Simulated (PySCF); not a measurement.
Gas-phase reaction: 2 SiHCl2 + SiCl4 ⇌ 2 HCl + 3 SiCl2

Method: PySCF energies (xtb for GFN2) plus ideal-gas RRHO corrections (1 bar). † marks an energy on the PBE0/def2-TZVP geometry and frequencies; other levels use their own. MP2 freezes the core. Open shells (unrestricted): SiHCl2 (multiplicity 2); the rest are closed-shell singlets. GFN2 has no spin-polarisation term. SiHCl2: computed as isolated molecules; such fragments, hydroxides, amides, oligomers or adducts are transient or little studied in the gas. MP2 isn't extrapolated to the basis-set limit.

MP2/def2-TZVPP† gives ΔH°(298 K) = 315 kJ.

Q: What do PBE/def2-SVP, MP2/def2-SVP†, GFN2-xTB give?

A: PBE/def2-SVP: 259 kJ; MP2/def2-SVP†: 306 kJ; GFN2-xTB: 236 kJ. For scale, ΔH°(298 K) is 315 kJ at this level, 254 kJ at ωB97M-V/def2-TZVP†, and runs from 193 to 356 kJ over the 20 levels computed.
